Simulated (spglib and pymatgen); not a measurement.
## Ce12InPt7: one structure

A powder of Ce$_{12}$InPt$_{7}$ is tetragonal.

Simulated powder pattern, Co Kα, λ = 1.79026 Å (kinematic, ideal powder, no thermal factors, no anomalous dispersion; the 18 strongest lines at most, above 1 %, up to 2θ = 90°):

```csv
2θ (°),I/Imax (%)
27.32,15
29.10,15
36.62,73
36.94,42
38.24,22
38.32,44
39.01,43
40.26,100
41.55,18
42.28,63
44.11,25
51.62,15
52.08,18
55.92,14
58.85,20
63.74,15
77.69,14
80.77,16
```

Question: What lattice and cell parameters give these lines?

Answer: Centring I, a = 11.988 Å, b = 11.988 Å, c = 14.302 Å, α = 90.00°, β = 90.00°, γ = 90.00°. Lines: 27.32° (310), 29.10° (213), 36.62° (411), 36.94° (330), 38.24° (224), 38.32° (323), 39.01° (420), 40.26° (314), 41.55° (215), 42.28° (413), 44.11° (006), 51.62° (530), 52.08° (415), 55.92° (217), 58.85° (336), 63.74° (550)+(710), 77.69° (725), 80.77° (716)+(556). The structure behind the pattern has space group I4/mcm (No. 140); the lines alone need not fix it.

Coordinates from mp-637609 of the Materials Project (computed, not measured). Analysis: spglib and pymatgen, 0.01 Å.
